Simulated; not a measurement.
# CaCl4 (built on the sites of a database entry of PbF4): following an unstable mode

Which phase does CaCl4 (built on the sites of a database entry of PbF4) fall into along its unstable mode, and how much energy does it gain?

Method: DFT LDA, scalar-relativistic, plane waves, norm-conserving pseudopotentials.

The structure was built from a prototype and need not be the compound's stable phase.

## (1) Starting point

It takes space group I4/mmm (No. 139, tetragonal). Conventional cell: a = 5.317 Å, b = 5.317 Å, c = 8.324 Å, α = 90.00°, β = 90.00°, γ = 90.00°. Nearest to Ca lie 6 Cl at 2.66 Å. Nearest to Cl lie 1 Ca at 2.66 Å. Nearest to Cl lie 2 Ca at 2.66 Å. Farther neighbours and most contacts between anions are not listed.

As a file:

```cif
data_structure
_symmetry_space_group_name_H-M 'P 1'
_symmetry_Int_Tables_number 1
_cell_length_a 5.6090
_cell_length_b 5.6090
_cell_length_c 5.6090
_cell_angle_alpha 123.412
_cell_angle_beta 123.412
_cell_angle_gamma 84.186
_cell_volume 117.68
loop_
_atom_site_label
_atom_site_type_symbol
_atom_site_fract_x
_atom_site_fract_y
_atom_site_fract_z
_atom_site_occupancy
Ca1 Ca 0.00000 0.00000 0.00000 1
Cl2 Cl 0.31923 0.31923 0.00000 1
Cl3 Cl 0.68077 0.68077 0.00000 1
Cl4 Cl 0.50000 0.00000 0.50000 1
Cl5 Cl 0.00000 0.50000 0.50000 1
```

## (2) Linear response at the zone centre

The cell comes from relaxations at this level that are not shown. The zone centre is the only wavevector solved here; it holds the modes that light can see, as far as symmetry allows. No field response is asked, since the mesh shows no gap.

input.yaml reads:

```yaml
crystal:
  lattice:
    - [-2.6586673364, 2.6586673364, 4.1622433419]
    - [2.6586673364, -2.6586673364, 4.1622433419]
    - [2.6586673364, 2.6586673364, -4.1622433419]
  atoms:
    - { symbol: Ca, position: [0.0, 0.0, 0.0] }
    - { symbol: Cl, position: [0.3192346376, 0.3192346376, 0.0] }
    - { symbol: Cl, position: [0.6807653624, 0.6807653624, 0.0] }
    - { symbol: Cl, position: [0.5, 0.0, 0.5] }
    - { symbol: Cl, position: [0.0, 0.5, 0.5] }
kpoints:
  mp_grid: { grid: [12, 12, 12] }
hamiltonian:
  xc: lda
  pseudopotentials: { kind: nc }
scf:
  occupations: { method: methfessel_paxton, width: 0.2 }
output:
  eigenvalues: true
phonons:
  method: dfpt
```

Command:

```sh
$ dft run input.yaml --threads 4 --pin off --max-ram 14336MiB --backend cpu --events-out ev --progress --plain --runs-dir out
```

Log:

```text
zone centre: on kpoints.mp_grid the ground state, and the responses unless they are solved on pairs of k-points, stand on 280 of the mesh's 1728 k-points, reduced under 4 symmetry operations, with k and −k counted as one. Each operation leaves every solved displacement unchanged or reverses it
Engine: dft, aarch64-unknown-linux-gnu
Pseudopotentials: kind: nc
Pseudopotential: Ca, nc, valence charge 10, recommended cutoff 979.609905 eV (normal), Ca.nc.paw (PseudoDojo's, or run here from an input of PseudoDojo's: the run reads no file of this project's for it)
Pseudopotential: Cl, nc, valence charge 7, recommended cutoff 761.918815 eV (normal), Cl.nc.paw (PseudoDojo's, or run here from an input of PseudoDojo's: the run reads no file of this project's for it)
Functional definition: SPW92
  exchange = slater_x
  correlation = pw_c
Crystal: 5 atoms, lattice volume = 117.683 Å³
Basis set: ecut = 979.609905 eV, 8153 PW (Γ), exchange–correlation on 120×120×120 points (8 copies of the dense FFT grid, shifted against one another)
Bands: 24, of which v1, the nominal top of the filled ones, is band 19 counted from 1 (18 counted from 0)
Symmetry: 16 space group operations
k-points: 280 of 1728 (irreducible under 4 space group operations, time reversal used)
Non-local potential: Ca, projectors of the file, l = 0: 2, l = 1: 2, l = 2: 2
Non-local potential: Cl, projectors of the file, l = 0: 2, l = 1: 2, l = 2: 2
Initial density: superposition of atomic densities (chi_scale 0.1, normalization cell, long waves kept (reshape's long-wave potential 0.01 eV rms))
Initial wavefunctions: pseudopotential atomic-orbital guess
Functional: x = slater, c = lda
SCF iter   1: F=—  HF=-2847.410369 eV  |F-HF|=—  |Δ(HF+E_count)|=         —  Δρ=8.92e-2  dr2=2.23e1  ethr=3.10e-3  ⟨swp⟩=13.3  Hψ=58747  notcnv=0
preconditioner: auto → Kerker (q_TF=auto, 2.260 Å⁻¹)  [metal: Δε(μ)=0.002 eV  Ē_g=6.556 eV  σ=0.200 eV  W_gap=0.01  n_scr=22 (ndim 8)  ℏωp=18.7 eV  f_vac=0.000  D(μ)=9.52/eV (n_scr^D=112)]
SCF iter   2: F=—  HF=-2843.309722 eV  |F-HF|=—  |Δ(HF+E_count)|=    4.10e0  S|Δr|=    0.00e0  Δρ=2.35e-2  dr2=1.86e0  ethr=3.10e-3  ⟨swp⟩=5.0  Hψ=18617  notcnv=0
SCF iter   3: F=—  HF=-2842.788755 eV  |F-HF|=—  |Δ(HF+E_count)|=   5.21e-1  S|Δr|=    0.00e0  Δρ=1.20e-2  dr2=5.40e-1  ethr=3.10e-3  ⟨swp⟩=4.3  Hψ=12886  notcnv=0
SCF iter   4: F=—  HF=-2842.561770 eV  |F-HF|=—  |Δ(HF+E_count)|=   2.27e-1  S|Δr|=    0.00e0  Δρ=3.40e-3  dr2=1.93e-2  ethr=1.42e-3  ⟨swp⟩=4.7  Hψ=15233  notcnv=0
SCF iter   5: F=—  HF=-2842.559623 eV  |F-HF|=—  |Δ(HF+E_count)|=   2.15e-3  S|Δr|=    0.00e0  Δρ=1.07e-3  dr2=2.98e-3  ethr=5.07e-5  ⟨swp⟩=2.5  Hψ=12548  notcnv=0
SCF iter   6: F=—  HF=-2842.559344 eV  |F-HF|=—  |Δ(HF+E_count)|=   2.79e-4  S|Δr|=    0.00e0  Δρ=4.52e-4  dr2=4.22e-4  ethr=7.85e-6  ⟨swp⟩=2.5  Hψ=10749  notcnv=0
SCF iter   7: F=—  HF=-2842.559299 eV  |F-HF|=—  |Δ(HF+E_count)|=   4.47e-5  S|Δr|=    0.00e0  Δρ=1.53e-4  dr2=5.42e-5  ethr=1.11e-6  ⟨swp⟩=2.6  Hψ=11368  notcnv=0
SCF iter   8: F=—  HF=-2842.559298 eV  |F-HF|=—  |Δ(HF+E_count)|=   8.15e-7  S|Δr|=    0.00e0  Δρ=4.08e-5  dr2=3.94e-6  ethr=1.43e-7  ⟨swp⟩=2.3  Hψ=10908  notcnv=0
SCF iter   9: F=—  HF=-2842.559388 eV  |F-HF|=—  |Δ(HF+E_count)|=   8.94e-5  S|Δr|=    0.00e0  Δρ=1.10e-5  dr2=1.57e-7  ethr=1.04e-8  ⟨swp⟩=2.4  Hψ=10360  notcnv=0
SCF iter  10: F=—  HF=-2842.559388 eV  |F-HF|=—  |Δ(HF+E_count)|=   1.44e-8  S|Δr|=    0.00e0  Δρ=2.54e-6  dr2=1.03e-8  ethr=4.12e-10  ⟨swp⟩=2.1  Hψ=11909  notcnv=0
SCF iter  11: F=—  HF=-2842.559388 eV  |F-HF|=—  |Δ(HF+E_count)|=  2.25e-10  S|Δr|=    0.00e0  Δρ=6.94e-7  dr2=4.42e-10  ethr=2.70e-11  ⟨swp⟩=2.7  Hψ=12029  notcnv=0
SCF iter  12: F=—  HF=-2842.559388 eV  |F-HF|=—  |Δ(HF+E_count)|=  1.63e-10  S|Δr|=    0.00e0  Δρ=1.75e-7  dr2=3.47e-11  ethr=1.16e-12  ⟨swp⟩=2.5  Hψ=11546  notcnv=0
SCF iter  13: F=-2842.559388 eV  HF=-2842.559388 eV  |F-HF|=4.55e-13  |Δ(HF+E_count)|=  1.09e-11  S|Δr|=    0.00e0  Δρ=3.42e-8  dr2=9.23e-13  ethr=1.00e-12  ⟨swp⟩=11.2  Hψ=49236  notcnv=0
the search or the solves at the SCF's close seem to have found levels that the self-consistency loop had missed (the run counts 1). By its estimate they hold under 1e-12 electrons; where the run keeps them, the occupations were computed again with them
SCF 1 converged in 13 iterations: F = -2842.559388 eV  dr2 = 9.23e-13
DFPT response loops at Γ: preconditioner auto → Kerker (q_TF=auto, 2.260 Å⁻¹) (partly filled bands, converged f_vac=0.000); β = 1.00, the filter's whole step (`scf.mixing.beta` (0.50) is not read by the response loops under this deck's `scf.mixing.preconditioner`; to damp them name `kerker` or `kerker_dos`, under which they read `scf.mixing.beta`, and type it under 1.00, their step now; both keys bind the ground state too); Broyden in place of MSR1
SCF converged after 13 iterations
Stability not checked: this state was not tested for a lower state beside it, because cold or Methfessel-Paxton smearing, or corrected tetrahedra, fill the levels in a way that the test cannot read (fill_not_monotonic; see scf.lower_state_search)
Free energy (F): -2842.559388 eV
Harris-Foulkes:  -2842.559388 eV  (|F-HF|=4.55e-13)
Internal energy: -2842.532038 eV  (E = F + TS)
E sigma→0 (E₀):  -2842.552550 eV
Entropy (-TS):   -0.027349 eV (-5.470 meV/atom)
Fermi energy:    2.979544 eV
--- Per-component energies (eV) ---
  E_band       = -227.106790
  E_kinetic    = 963.693534
  E_local      = -1918.902738  (includes V_loc(G=0)·N_el)
  E_nonlocal   = 332.660986
  E_hartree    = 505.021934
  E_xc         = -681.184259
  E_vxc        = -614.602434  (∫ρ·V_xc dr)
  E_ewald      = -2043.821494
  E_smearing   = -0.027349  (= −TS)
  E_closure    = -0.000000  (closes the sum)
  Σ components = -2842.559388   (vs F -2842.559388, Δ=0.00e0)
--- Band table (eV; the first three rows and the last of 280) ---
  k-point 0: bands = [... 15 lower, 1.1946, 1.1955, 3.1260, 3.3509, 3.3509, 7.5244, 8.8720, 8.8720, ... 1 higher]
  k-point 1: bands = [... 15 lower, 1.3385, 1.6533, 3.0893, 3.2253, 3.3035, 7.6683, 8.8833, 8.9100, ... 1 higher]
  k-point 2: bands = [... 15 lower, 1.6126, 2.1059, 2.9122, 2.9857, 3.1666, 8.0606, 8.9246, 9.0195, ... 1 higher]
  k-point 279: bands = [... 15 lower, 2.0706, 2.0706, 2.4648, 3.1283, 3.1283, 7.9131, 8.3965, 8.3965, ... 1 higher]
--- Phonons (Γ-DFPT): 7 representative perturbations + reference, on 280 of 1728 k-points (Σ response iterations 26) ---
  k mesh reduced under 4 symmetry operations, with k and −k counted as one. Each operation leaves every solved displacement unchanged or reverses it
  ASR residual: 6.529e-5 → 0.000e0 eV/Å²; symmetrization residual: 5.463e-6 eV/Å²
  ASR residual per site (eV/Å²): 6.46e-5 1.65e-5 1.65e-5 6.53e-5 6.53e-5
  Γ frequencies (cm⁻¹): -96.97 -72.75 -72.75 -50.19 -22.62 -22.62 0.00 0.00 0.00 163.18 163.18 231.73 233.14 281.86 281.86
  non-analytic LO–TO correction: not included (Born effective charges unavailable; polar crystals: no LO–TO splitting at Γ)
```

Run time: 9.3 min. Hardware: 4 threads of Arm Neoverse V1, shared host; peak memory 7.6 GiB.

Numbers from this step:

```
volume per atom                                         : 23.54 Å³
gap on the k-mesh                                       : 0 eV
sum-rule residual before enforcement                    : 6.53e-5 eV/Å²
point group                                             : 4/mmm
highest optical mode at the zone centre (no LO-TO term) : 281.9 cm⁻¹
lowest optical zone-centre mode                         : -96.97 cm⁻¹
```

Patterns of degenerate modes are one choice out of their space. Modes at Γ, with each element's share of the kinetic energy (negative means imaginary):

| mode | frequency (cm⁻¹) | symmetry | Ca % | Cl % |
| --- | --- | --- | --- | --- |
| 1 | -97.0 | B2u | 0 | 100 |
| 2 | -72.8 | Eg | 0 | 100 |
| 3 | -72.8 | Eg | 0 | 100 |
| 4 | -50.2 | A2u | 11 | 89 |
| 5 | -22.6 | Eu | 35 | 65 |
| 6 | -22.6 | Eu | 35 | 65 |
| 7 | 0.0 | acoustic | 22 | 78 |
| 8 | 0.0 | acoustic | 22 | 78 |
| 9 | 0.0 | acoustic | 22 | 78 |
| 10 | 163.2 | Eu | 1 | 99 |
| 11 | 163.2 | Eu | 1 | 99 |
| 12 | 231.7 | A2u | 67 | 33 |
| 13 | 233.1 | A1g | 0 | 100 |
| 14 | 281.9 | Eu | 42 | 58 |
| 15 | 281.9 | Eu | 42 | 58 |

Displacements in mode 1 (-97.0 cm⁻¹), the largest set to 1:
```
Ca1  0.00  0.00  0.00
Cl2  0.00  0.00  0.00
Cl3  0.00  0.00  0.00
Cl4  0.00  0.00 -1.00
Cl5  0.00  0.00  1.00
```

Displacements in mode 6 (-22.6 cm⁻¹), the largest set to 1:
```
Ca1  1.00  0.60  0.00
Cl2 -0.54 -0.32  0.00
Cl3 -0.54 -0.32  0.00
Cl4 -0.90  0.51  0.00
Cl5  0.85 -0.54  0.00
```

Before it was imposed, the acoustic sum rule was missed by 6.5e-5 eV/Å². Small misses are needed for a sound result but don't prove that mesh and cutoff are converged. The lowest optical mode is imaginary, 97.0i cm⁻¹, so the energy falls along it.

## (3) The mode frozen in, largest atomic shift 0 Å

The mode followed lies at Γ with frequency 97.0i cm⁻¹, the softest among the wavevectors solved. At small amplitude the distorted cell has space group no. 119 by a symmetry search on the positions. The undistorted cell that holds it gives the zero of energy on the same k mesh.

input.yaml: that of step 2 with these lines changed.

```diff
@@ -19,4 +19,4 @@
 output:
+  forces: true
+  stress: true
   eigenvalues: true
-phonons:
-  method: dfpt
```

Log:

```text
[...]
Crystal: 5 atoms, lattice volume = 117.683 Å³
Basis set: ecut = 979.609905 eV, 8153 PW (Γ)
Bands: 24, of which v1, the nominal top of the filled ones, is band 19 counted from 1 (18 counted from 0)
Symmetry: 16 space group operations
[...]
k-points: 163 of 1728
[...]
k-point 0: bands = [... 15 lower, 1.1946, 1.1955, 3.1259, 3.3509, 3.3509, 7.5244, 8.8720, 8.8720, ... 1 higher]
  k-point 1: bands = [... 15 lower, 1.3385, 1.6533, 3.0893, 3.2252, 3.3034, 7.6683, 8.8833, 8.9100, ... 1 higher]
  k-point 2: bands = [... 15 lower, 1.6126, 2.1059, 2.9121, 2.9857, 3.1666, 8.0606, 8.9246, 9.0195, ... 1 higher]
  k-point 162: bands = [... 15 lower, 2.0705, 2.0705, 2.4647, 3.1282, 3.1282, 7.9131, 8.3965, 8.3965, ... 1 higher]
[key lines of the parts left out:]
SCF converged after 10 iterations
Free energy (F): -2842.559388 eV
Fermi energy:    2.979504 eV
P = ⅓ Tr σ = 0.0019 GPa (0.019 kbar)
```

The job ended after 28 s (4 threads; peak memory 1.2 GiB; 1.8 min of CPU time).

Numbers from this step:

| Quantity | Value |
| --- | --- |
| pressure | 0.001944 GPa |
| energy from the undistorted cell | 0 meV/atom |

The run ends at a pressure of 0.00 GPa, with forces up to 8.2e-4 eV/Å.

## (4) The mode frozen in, largest atomic shift 0.6 Å

The atoms are moved along the unstable eigenvector, the largest shift by 0.6 Å, with the cell fixed.

input.yaml: that of step 3 with these lines changed.

```diff
@@ -9,4 +9,4 @@
     - { symbol: Cl, position: [0.6807653624, 0.6807653624, 0.0] }
-    - { symbol: Cl, position: [0.5, 0.0, 0.5] }
-    - { symbol: Cl, position: [0.0, 0.5, 0.5] }
+    - { symbol: Cl, position: [0.5720765163, 0.0720765163, 0.5] }
+    - { symbol: Cl, position: [-0.0720765163, 0.4279234837, 0.5] }
 kpoints:
```

Log:

```text
[...]
Crystal: 5 atoms, lattice volume = 117.683 Å³
Basis set: ecut = 979.609905 eV, 8153 PW (Γ)
Bands: 24, of which v1, the nominal top of the filled ones, is band 19 counted from 1 (18 counted from 0)
Symmetry: 8 space group operations
[...]
k-points: 163 of 1728 (time reversal used)
[...]
k-point 0: bands = [... 15 lower, 2.0423, 2.0423, 3.2666, 3.8648, 3.8648, 7.6588, 8.7746, 9.1826, ... 1 higher]
  k-point 1: bands = [... 15 lower, 1.9969, 2.0697, 3.2472, 3.7486, 3.7945, 7.7844, 8.8843, 9.0636, ... 1 higher]
  k-point 2: bands = [... 15 lower, 1.9205, 2.1578, 3.1907, 3.4789, 3.5968, 8.1213, 8.9260, 8.9733, ... 1 higher]
  k-point 162: bands = [... 15 lower, 2.1646, 2.4559, 2.5584, 3.7782, 3.7782, 8.1288, 8.9607, 8.9607, ... 1 higher]
[key lines of the parts left out:]
SCF converged after 9 iterations
Free energy (F): -2842.884307 eV
Fermi energy:    3.304704 eV
P = ⅓ Tr σ = -0.3813 GPa (-3.813 kbar)
```

It took 44 s on 4 threads; peak memory 1.2 GiB.

Numbers from this step:

| Item | Value |
| --- | --- |
| pressure | -0.3813 GPa |
| energy from the undistorted cell | -67.03 meV/atom |

The energy, extrapolated to zero smearing, is -67.03 meV/atom against the undistorted cell.

The run ends at a pressure of -0.38 GPa, with forces up to 0.21 eV/Å.

## (5) Energy along the mode, all amplitudes (two of the runs are shown above)

An imaginary frequency means negative curvature, so the energy should fall and then rise again as anharmonic terms take over.

This step gave:

```yaml
depth_at_the_lowest_point_sampled: 67.03 meV/atom
largest_atomic_shift_at_that_point: 0.6 Å
```

Table of energy from the parent by largest atomic shift:

| largest atomic shift (Å) | energy from the parent (meV/atom) |
| --- | --- |
| 0.000 | 0 |
| 0.040 | -0.403 |
| 0.080 | -1.62 |
| 0.140 | -5.07 |
| 0.220 | -12.9 |
| 0.320 | -27.8 |
| 0.450 | -51.8 |
| 0.600 | -67.0 |

Displacement at unit largest shift by atom:

| atom | x (Å) | y (Å) | z (Å) | size |
| --- | --- | --- | --- | --- |
| Ca1 | 0.00 | 0.00 | 0.00 | 0.00 |
| Cl2 | 0.00 | 0.00 | 0.00 | 0.00 |
| Cl3 | 0.00 | 0.00 | 0.00 | 0.00 |
| Cl4 | 0.00 | 0.00 | 1.00 | 1.00 |
| Cl5 | 0.00 | 0.00 | -1.00 | 1.00 |

The lowest of the steps tried is the last one, at 0.6 Å, 67.0 meV/atom below the parent; the bottom of the well need not coincide with a step.

(Part 1 of 2 ends here.)

[Logs are printed without paths, hosts, clocks, repeated set-up lines and the standing remarks that a program may print on its own settings, such as how far it seeks lower states.]

[Hosts, paths, dates, database ids (printed as entryN), source tags and the programs' standing remarks are cut or masked in the printed files.]
